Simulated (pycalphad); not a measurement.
**Effect of Al content in Mg-Al**

CALPHAD calculation (pycalphad, COST 507 light-alloy database (1999)), 1 atm. These are 1990s assessments: newer ones move some temperatures and phases. Amounts are mole fractions of atoms. Kinetics are ignored, which matters at the lower temperatures.

```tsv
alloy	liquidus (°C)	first solid	solidus (°C)	phases at 197 °C
Mg-0.09Al (at.%)	649	hcp	648	hcp 1.00
Mg-0.19Al (at.%)	649	hcp	646	hcp 1.00
Mg-0.29Al (at.%)	648	hcp	644	hcp 1.00
Mg-0.38Al (at.%)	648	hcp	643	hcp 1.00
Mg-0.57Al (at.%)	(withheld)	hcp	(withheld)	hcp 1.00
```

Problem. Complete the blanks.

Solution. 
- Mg-0.57Al (at.%), liquidus (°C): 647
- Mg-0.57Al (at.%), solidus (°C): 639
